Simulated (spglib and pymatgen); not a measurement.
# La(CoAs)2: a form to analyse

A powder of La(CoAs)₂ is tetragonal.

Simulated powder pattern, Cu Kα, λ = 1.54184 Å (kinematic, ideal powder, no thermal factors, no anomalous dispersion; the 18 strongest lines at most, above 1 %, up to 2θ = 90°):

| 2θ (°) | I/Imax (%) |
|---|---|
| 23.42 | 4.2 |
| 30.95 | 24 |
| 34.13 | 100 |
| 34.88 | 4.3 |
| 35.63 | 64 |
| 44.33 | 56 |
| 47.31 | 9.5 |
| 49.60 | 15 |
| 57.11 | 45 |
| 57.61 | 3.6 |
| 63.03 | 26 |
| 64.49 | 18 |
| 68.69 | 11 |
| 73.24 | 4.4 |
| 73.66 | 4.7 |
| 75.02 | 10.0 |
| 75.91 | 13 |
| 85.48 | 3.2 |

Problem. Assign Miller indices and find the cell.

Solution. Centring I, a = 4.0867 Å, b = 4.0867 Å, c = 10.2890 Å, α = 90.00°, β = 90.00°, γ = 90.00°. Lines: 23.42° (101), 30.95° (110), 34.13° (103), 34.88° (004), 35.63° (112), 44.33° (200), 47.31° (114), 49.60° (105), 57.11° (213), 57.61° (204), 63.03° (116), 64.49° (220), 68.69° (215), 73.24° (310), 73.66° (008), 75.02° (303), 75.91° (312), 85.48° (305). The structure behind the pattern has space group I4/mmm (No. 139); the lines alone need not fix it.

Structure: Materials Project mp-569674, relaxed with DFT. By spglib and pymatgen, symprec 0.01 Å.
